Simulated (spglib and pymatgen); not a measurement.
Space group P6₃/mcm (No. 193); a = 7.0204 Å, b = 7.0204 Å, c = 4.7075 Å, α = 90.00°, β = 90.00°, γ = 120.00°

| atom | site | symmetry | x | y | z |
|---|---|---|---|---|---|
| Cr | 4d | 3.2 | 0.3333 | 0.6667 | 0.0000 |
| Cr | 6g | m2m | 0.2458 | 0.2458 | 0.7500 |
| Si | 6g | m2m | 0.4007 | 0.4007 | 0.2500 |
| B | 2b | -3.m | 0.0000 | 0.0000 | 0.0000 |

Generate every atomic position in the conventional cell.

18 atoms, in fractional coordinates:

```
atom       x       y       z
----  ------  ------  ------
Cr    0.3333  0.6667  0.0000
Cr    0.3333  0.6667  0.5000
Cr    0.6667  0.3333  0.0000
Cr    0.6667  0.3333  0.5000
Cr    0.0000  0.2458  0.2500
Cr    0.0000  0.7542  0.7500
Cr    0.2458  0.0000  0.2500
Cr    0.2458  0.2458  0.7500
Cr    0.7542  0.0000  0.7500
Cr    0.7542  0.7542  0.2500
Si    0.0000  0.4007  0.7500
Si    0.0000  0.5993  0.2500
Si    0.4007  0.0000  0.7500
Si    0.4007  0.4007  0.2500
Si    0.5993  0.0000  0.2500
Si    0.5993  0.5993  0.7500
B     0.0000  0.0000  0.0000
B     0.0000  0.0000  0.5000
```

The structure is the DFT-relaxed one (GGA, GGA+U or r2SCAN) of Materials Project entry mp-1189692. By spglib and pymatgen, symprec 0.01 Å.
